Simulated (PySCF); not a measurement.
Gas-phase reaction: Ga2H6 + H2 + 2 C3H5 (allyl) = 2 Ga(CH3)3

Computed with PySCF and rigid-rotor harmonic-oscillator thermochemistry at 1 bar. † marks an energy on the PBE0/def2-TZVP geometry and frequencies. Open shells (unrestricted): C3H5 (allyl) (multiplicity 2); the rest are closed-shell singlets. Ga: all electrons, no relativistic terms. Ga2H6: computed as isolated molecules; such fragments, hydroxides, amides, oligomers or adducts are transient or little studied in the gas. Warning, spin contamination: C3H5 (allyl) (HF/def2-TZVP†).

r2SCAN/def2-TZVP† gives ΔH°(298 K) = -488 kJ.

Question: What do ωB97X-V/def2-TZVP†, ωB97M-V/def2-TZVP†, HF/def2-TZVP† give?

Answer: ωB97X-V/def2-TZVP†: -548 kJ; ωB97M-V/def2-TZVP†: -545 kJ; HF/def2-TZVP†: -360 kJ. For scale, ΔH°(298 K) is -488 kJ at this level, -545 kJ at ωB97M-V/def2-TZVP†, and runs from -644 to -360 kJ over the 18 levels computed.
